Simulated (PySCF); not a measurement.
The PySCF input:
```python
from pyscf import gto, scf, dft

mol = gto.M(
    atom='''
F     1.514833   -0.030037    0.066481
Si   -0.005082   -0.044281   -0.008567
F    -0.731651    1.405371    0.084183
F    -0.839193   -1.265180   -0.100375
''',
    basis='6-31g',
    charge=1,
    spin=0,
    verbose=4,
)

mf = dft.RKS(mol)
mf.xc = 'b3lyp'
mf.kernel()
g = mf.nuc_grad_method()
grad = g.kernel()
```

What does this run give for the nuclear repulsion energy, HOMO energy, total energy, HOMO-LUMO gap, number of basis functions?


| Quantity | Result |
|---|---|
| nuclear repulsion energy | 178.0413 Eh |
| HOMO energy | -19.85 eV |
| total energy | -1177.207819 Ry |
| HOMO-LUMO gap | 8.88 eV |
| number of basis functions | 40 |
